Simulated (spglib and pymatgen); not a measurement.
Cs$_{2}$HgF$_{4}$ in I4/mmm

Space group I4/mmm (No. 139); a = b = 4.652 Å, c = 14.497 Å, α = β = γ = 90.00°

```
atom  site  symmetry       x       y       z
----  ----  --------  ------  ------  ------
Cs      4e       4mm  0.0000  0.0000  0.3566
Hg      2a     4/mmm  0.0000  0.0000  0.0000
F       4e       4mm  0.0000  0.0000  0.1554
F       4c      mmm.  0.0000  0.5000  0.0000
```

Task: Generate every atomic position in the conventional cell.

Result: 14 atoms, in fractional coordinates:

```json
[
 {"atom": "Cs", "x": "0.0000", "y": "0.0000", "z": "0.3566"},
 {"atom": "Cs", "x": "0.0000", "y": "0.0000", "z": "0.6434"},
 {"atom": "Cs", "x": "0.5000", "y": "0.5000", "z": "0.1434"},
 {"atom": "Cs", "x": "0.5000", "y": "0.5000", "z": "0.8566"},
 {"atom": "Hg", "x": "0.0000", "y": "0.0000", "z": "0.0000"},
 {"atom": "Hg", "x": "0.5000", "y": "0.5000", "z": "0.5000"},
 {"atom": "F", "x": "0.0000", "y": "0.0000", "z": "0.1554"},
 {"atom": "F", "x": "0.0000", "y": "0.0000", "z": "0.8446"},
 {"atom": "F", "x": "0.5000", "y": "0.5000", "z": "0.3446"},
 {"atom": "F", "x": "0.5000", "y": "0.5000", "z": "0.6554"},
 {"atom": "F", "x": "0.0000", "y": "0.5000", "z": "0.0000"},
 {"atom": "F", "x": "0.0000", "y": "0.5000", "z": "0.5000"},
 {"atom": "F", "x": "0.5000", "y": "0.0000", "z": "0.0000"},
 {"atom": "F", "x": "0.5000", "y": "0.0000", "z": "0.5000"}
]
```

The structure is the DFT-relaxed one (GGA, GGA+U or r2SCAN) of Materials Project entry mp-8963. Worked out with spglib and pymatgen to 0.01 Å.
